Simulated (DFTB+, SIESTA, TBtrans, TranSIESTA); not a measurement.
**hexatrienedithiolate between two Al chains: electron transport**

Aim: how much does the transmission of hexatrienedithiolate between two Al chains hang on the level of theory, and what does each level cost? The current runs along the third cell vector; the first and last atoms are layers of the leads.

Program: SIESTA 5.4.2, TranSIESTA 5.4.2, TBtrans 5.4.2, DFTB+ 25.1 and DFTB+ 25.1, with a numpy script. Level of theory: PBE, numerical atomic orbitals (DZP), PseudoDojo norm-conserving files converted to PSML; other levels are named step by step, in the first sound run; inputs show where later runs differ. Results are calculated unless marked as measured.

### Step 1. Starting point

The cell holds 26 atoms: 12 Al, 2 S, 6 C and 6 H. Cell: a = 11.694 Å, b = 9.000 Å, c = 38.147 Å, α = 90.0°, β = 90.0°, γ = 90.0°. Regions: left electrode layer, 4 atoms (4 Al); scattering region, 18 atoms (4 Al, 2 S, 6 C and 6 H); right electrode layer, 4 atoms (4 Al). Vacuum lies along a and b. The structure's axis is c.

Structure file:

```xyz
26
Lattice="11.6936 0.0000 0.0000 0.0000 9.0000 0.0000 0.0000 0.0000 38.1470" Properties=species:S:1:pos:R:3
Al    5.8468    4.5000    1.2000
Al    5.8468    4.5000    3.6000
Al    5.8468    4.5000    6.0000
Al    5.8468    4.5000    8.4000
Al    5.8468    4.5000   10.8000
Al    5.8468    4.5000   13.2000
S     4.2909    4.5000   14.7553
C     4.2378    4.5000   16.4842
H     6.3274    4.5000   16.7848
H     3.2500    4.5000   16.9364
C     5.3416    4.5000   17.2447
C     5.2952    4.5000   18.6916
H     7.3828    4.5000   18.9906
H     4.3108    4.5000   19.1564
C     6.3984    4.5000   19.4555
C     6.3521    4.5000   20.9024
H     8.4436    4.5000   21.2107
H     5.3662    4.5000   21.3622
C     7.4558    4.5000   21.6629
S     7.4027    4.5000   23.3917
Al    5.8468    4.5000   24.9470
Al    5.8468    4.5000   27.3470
Al    5.8468    4.5000   29.7470
Al    5.8468    4.5000   32.1470
Al    5.8468    4.5000   34.5470
Al    5.8468    4.5000   36.9470
```

### Step 2. One principal layer of the lead

The half-infinite leads enter through self-energies, which come from the Hamiltonian of one bulk principal layer. This run also gives the lead's Fermi level, to which the junction is matched.

File ELEC.fdf:

```
SystemLabel ELEC
NumberOfAtoms 4
NumberOfSpecies 4
%block ChemicalSpeciesLabel
  1 13 Al
  2 16 S
  3 6 C
  4 1 H
%endblock ChemicalSpeciesLabel
LatticeConstant 1.0 Ang
%block LatticeVectors
  11.693629 0.000000 0.000000
  0.000000 9.000000 0.000000
  0.000000 0.000000 9.600000
%endblock LatticeVectors
AtomicCoordinatesFormat Ang
%block AtomicCoordinatesAndAtomicSpecies
  5.846814 4.500000 1.200000 1
  5.846814 4.500000 3.600000 1
  5.846814 4.500000 6.000000 1
  5.846814 4.500000 8.400000 1
%endblock AtomicCoordinatesAndAtomicSpecies
XC.Functional GGA
XC.Authors PBE
PAO.BasisSize DZP
PAO.EnergyShift 0.01 Ry
PAO.SplitNorm 0.15
Mesh.Cutoff 250 Ry
ElectronicTemperature 300 K
Spin non-polarized
MaxSCFIterations 200
SCF.MustConverge true
SCF.DM.Tolerance 0.0001
SCF.H.Tolerance 0.001 eV
SCF.Mixer.Method Pulay
SCF.Mixer.Weight 0.1
SCF.Mixer.History 10
WriteMullikenPop 1
%block kgrid.MonkhorstPack
  1 0 0 0.0
  0 1 0 0.0
  0 0 32 0.0
%endblock kgrid.MonkhorstPack
Diag.ParallelOverK true
TS.HS.Save true
```

Launch:

```
$ OMP_NUM_THREADS=1 siesta ELEC.fdf > dzp.lead.out
```

Log:

```text
[set-up: chosen lines alone; mixer, timer, moment and ruler lines and repeats of a warning are left out throughout]
                           *  WELCOME TO SIESTA  *
reinit: Reading from file ELEC.fdf
reinit: System Label: ELEC
%block PAO.Basis                 # Define Basis set
# WARNING: This information might be incomplete!
Al                    2                    # Species label, number of l-shells
 n=3   0   2                         # n, l, Nzeta
   6.130      4.449
   1.000      1.000
 n=3   1   2 P   1                   # n, l, Nzeta, Polarization, NzetaPol
   7.969      5.883
   1.000      1.000
S                     2                    # Species label, number of l-shells
 n=3   0   2                         # n, l, Nzeta
   4.449      3.085
   1.000      1.000
 n=3   1   2 P   1                   # n, l, Nzeta, Polarization, NzetaPol
   5.501      3.851
   1.000      1.000
C                     2                    # Species label, number of l-shells
 n=2   0   2                         # n, l, Nzeta
   4.484      3.048
   1.000      1.000
 n=2   1   2 P   1                   # n, l, Nzeta, Polarization, NzetaPol
   5.436      3.692
   1.000      1.000
H                     1                    # Species label, number of l-shells
 n=1   0   2 P   1                   # n, l, Nzeta, Polarization, NzetaPol
   5.233      3.529
   1.000      1.000
%endblock PAO.Basis
siesta: System type = chain
initatomlists: Number of atoms, orbitals, and projectors:      4    52    72
redata: Spin configuration                          = none
redata: Mesh Cutoff                                 =   250.0000 Ry
redata: Max. number of SCF Iter                     =      200
Total number of electrons:    12.000000
siesta: k-grid: Number of k-points = 17
Attempting to read DM from file... Failed...
InitMesh: MESH = 120 x 90 x 96 = 1036800
InitMesh: Mesh cutoff (required, used) =   250.000   276.377 Ry
[...]
iscf     Eharris(eV)        E_KS(eV)     FreeEng(eV)     dDmax    Ef(eV) dHmax(eV)
   scf:    1     -243.498182     -243.576381     -243.588160  1.621056 -3.955028  0.454234
   scf:    2     -243.589355     -243.582930     -243.594706  0.003468 -3.940808  0.384590
   scf:    3     -243.617414     -243.601943     -243.613701  0.018648 -3.870452  0.028106
   scf:    4     -243.603149     -243.602592     -243.614349  0.003404 -3.913102  0.012800
   scf:    5     -243.602604     -243.602599     -243.614356  0.000437 -3.907396  0.000798
   scf:    6     -243.602599     -243.602599     -243.614356  0.000077 -3.906835  0.000007
SCF Convergence by DM+H criterion
max |DM_out - DM_in|         :     0.0000766478
max |H_out - H_in|      (eV) :     0.0000066313
SCF cycle converged after 6 iterations
[...]
siesta: E_KS(eV) =             -243.6026
[...]
Max    0.000000    constrained
[...]
siesta: Final energy (eV):
siesta:  Band Struct. =     -82.990747
siesta:       Kinetic =      80.159592
siesta:       Hartree =     177.056628
siesta:         Edftu =       0.000000
siesta:       Eso     =       0.000000
siesta:    Ext. field =       0.000000
siesta:         Exch. =     -94.309393
siesta:         Corr. =     -12.660229
siesta:     Bulk bias =       0.000000
siesta:   Exch.-corr. =    -106.969622
siesta:  Ion-electron =    -414.305220
siesta:       Ion-ion =      20.456022
siesta:       Ekinion =       0.000000
siesta: D3 dispersion =       0.000000
siesta:         Total =    -243.602599
siesta:         Fermi =      -3.906835
[...]
WARNING: BASIS_ENTHALPY and BASIS_HARRIS_ENTHALPY files are deprecated. They will be removed in future releases.
[...]
Mulliken Atomic Populations:
Atom #   charge [q] valence [e]  Species
     1     0.000000    3.000000  Al
     2     0.000000    3.000000  Al
     3    -0.000000    3.000000  Al
     4    -0.000000    3.000000  Al
--------------------
 Total    -0.000000
[...]
InitMesh               1       0.086       0.086     0.30
[...]
Job completed
Job completed
```

Run time: 30 s. Hardware: 1 MPI rank of Intel Xeon Platinum 8259CL at 2.50GHz (Skylake/Cascade Lake), shared host; peak memory 0.35 GiB.

This step gave:

| Property | Result |
| --- | --- |
| free energy | -243.6144 eV |
| Fermi energy | -3.907 eV |
| orbitals | 52 |
| largest coupling past the next principal layer | 0 eV |

SIESTA lists orbital radii in bohr. The longest on the lead's atoms, 7.97 bohr, is 4.22 Å, so two such orbitals overlap up to 8.43 Å; the nearest atoms of layers two apart are 12.00 Å apart. The projectors of the pseudopotentials let the Hamiltonian reach a little farther than the overlap.

The open system couples each principal layer to its neighbours alone. The stored Hamiltonian has no element past the next layer.

(Part 1 of 5 ends here.)

[Logs are printed without paths, hosts, clocks, repeated set-up lines and the standing remarks that a program may print on its own settings, such as how far it seeks lower states.]

[Hosts, paths, dates, database ids (printed as entryN), source tags and the programs' standing remarks are cut or masked in the printed files.]

[The hand estimate by Mott's formula is printed only where it lies within 25 % of the full integral.]
